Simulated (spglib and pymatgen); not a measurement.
Space group C222₁ (No. 20); a = 8.483 Å, b = 11.100 Å, c = 7.229 Å, α = β = γ = 90.00°

```json
[
 {"atom": "Sm", "site": "4a", "symmetry": "2..", "x": "0.3765", "y": "0.0000", "z": "0.0000"},
 {"atom": "P", "site": "8c", "symmetry": "1", "x": "0.0110", "y": "0.8243", "z": "0.0445"},
 {"atom": "P", "site": "4a", "symmetry": "2..", "x": "0.7507", "y": "0.0000", "z": "0.0000"},
 {"atom": "O", "site": "8c", "symmetry": "1", "x": "0.1524", "y": "0.4798", "z": "0.1697"},
 {"atom": "O", "site": "4b", "symmetry": ".2.", "x": "0.0000", "y": "0.1257", "z": "0.7500"},
 {"atom": "O", "site": "8c", "symmetry": "1", "x": "0.4812", "y": "0.1936", "z": "0.0366"},
 {"atom": "O", "site": "8c", "symmetry": "1", "x": "0.1382", "y": "0.1093", "z": "0.4550"},
 {"atom": "O", "site": "8c", "symmetry": "1", "x": "0.1568", "y": "0.1267", "z": "0.0386"}
]
```

Q: How many optical modes are there at Γ, of which symmetry, and which show in IR and Raman spectra?

A: Point group 222, 26 atoms in the primitive cell, 78 modes. Γ = 18A + 21B1 + 20B2 + 19B3. Acoustic: B1 + B2 + B3. IR active: 20B1 + 19B2 + 18B3. Raman active: 18A + 20B1 + 19B2 + 18B3. Silent: none. (Labels as in phonopy's character tables, standard setting.)

Structure: Materials Project mp-1208698, relaxed with DFT. (spglib and pymatgen; tolerance 0.01 Å.)
